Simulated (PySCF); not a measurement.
Gas-phase reaction: 2 HBNH + H2 ⇌ 2 BH3 + N2

Method: PySCF energies (xtb for GFN2) plus ideal-gas RRHO corrections (1 bar). † marks an energy on the PBE0/def2-TZVP geometry and frequencies; other levels use their own. MP2 and CCSD(T) freeze the core. 6-31G* has spherical d functions here. All species are closed-shell singlets. B3LYP is the form with VWN-RPA correlation. HBNH: computed as isolated molecules; such fragments, hydroxides, amides, oligomers or adducts are transient or little studied in the gas. MP2 isn't extrapolated to the basis-set limit; its ΔH°(298 K) is 100.4 kJ in def2-SVP and 104.7 kJ in def2-TZVPP. CCSD(T) isn't extrapolated to the basis-set limit; its ΔH°(298 K) is 85.1 kJ in def2-SVP and 85.3 kJ in def2-TZVPP. The harmonic model lacks anharmonicity and excited electronic states, which grow with temperature; levels with a mode under 35 cm⁻¹ are left out.

| level | ΔE electronic, kJ | ΔH°(298 K), kJ | ΔS°(298 K), J/K | ΔG°(1400 K), kJ |
|---|---|---|---|---|
| B3LYP/6-31G* | 77 | 71 | 18 | 67 |
| CCSD(T)/def2-SVP† | 93 | 85 | 18 | 82 |
| CCSD(T)/def2-TZVPP† | 93 | 85 | 18 | 82 |
| GFN2-xTB | 217 | 214 | 13 | 216 |
| M06-2X/def2-TZVP† | 112 | 104 | 18 | 101 |
| MP2/def2-SVP† | 108 | 100 | 18 | 97 |
| PBE/def2-SVP | 155 | 146 | 20 | 139 |
| PBE0/def2-QZVP† | 127 | 119 | 18 | 116 |
| PBE0/def2-TZVP | 120 | 112 | 18 | 109 |
| LDA/def2-TZVP† | 211 | 204 | 18 | 200 |
| ωB97M-V/def2-TZVP† | 113 | 105 | 18 | 102 |
ΔH° is lowest at B3LYP/6-31G* and highest at GFN2-xTB. No reference value is set beside these.
